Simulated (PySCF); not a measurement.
A structure optimised at PBE-D3(BJ)/def2-SVP, used in a PySCF frequency run:

```xyz
10

C     -1.5509    -1.2422     0.8876
C     -0.3731    -0.4587     0.3915
Br    -0.8522     1.2285    -0.4355
C      0.8975    -0.7915     0.4584
C      2.1738    -1.1044     0.5770
F      2.8579    -1.8089    -0.3469
H     -1.2162    -2.1903     1.3500
H     -2.1214    -0.6526     1.6342
H     -2.2430    -1.4700     0.0512
H      2.8020    -0.8243     1.4417
```
Charge 0, spin multiplicity 1.

Problem. Write its SMILES and formula.

Solution. CC(Br)=C=CF, C4H4BrF

Problem. What are its rotational constants (standard atomic weights)?

Solution. 4.1323, 1.0256, 0.85507 GHz
